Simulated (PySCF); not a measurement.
Gas-phase reaction: 3 SnH₂Cl₂ = 2 SnCl₃ + 2 H + SnH₄

Method: PySCF energies plus ideal-gas RRHO corrections (1 bar). † marks an energy on the PBE0/def2-TZVP geometry and frequencies; other levels use their own. Open shells (unrestricted): SnCl₃ (multiplicity 2), H (multiplicity 2); the rest are closed-shell singlets. Sn: scalar-relativistic def2 core potential, no spin-orbit coupling. SnH₂Cl₂, SnCl₃: computed as isolated molecules; such fragments, hydroxides, amides, oligomers or adducts are transient or little studied in the gas. The harmonic model lacks anharmonicity and excited electronic states, which grow with temperature; levels with a mode under 35 cm⁻¹ are left out. Soft modes under 120 cm⁻¹ make the harmonic entropy rough for SnH₂Cl₂, SnCl₃.

```
level               ΔE electronic, kJ  ΔH°(298 K), kJ  ΔS°(298 K), J/K  ΔG°(1200 K), kJ
------------------  -----------------  --------------  ---------------  ---------------
HF/def2-TZVP†                     496             468              217              196
PBE/def2-SVP                      544             517              220              241
PBE/def2-TZVP†                    557             528              217              257
PBE0/def2-SVP†                    580             551              217              279
r2SCAN/def2-TZVP†                 583             554              217              283
ωB97M-V/def2-TZVP†                620             591              217              320
ωB97X-V/def2-TZVP†                635             606              217              334
```
ΔH° is lowest at HF/def2-TZVP† and highest at ωB97X-V/def2-TZVP†. No reference value is set beside these.
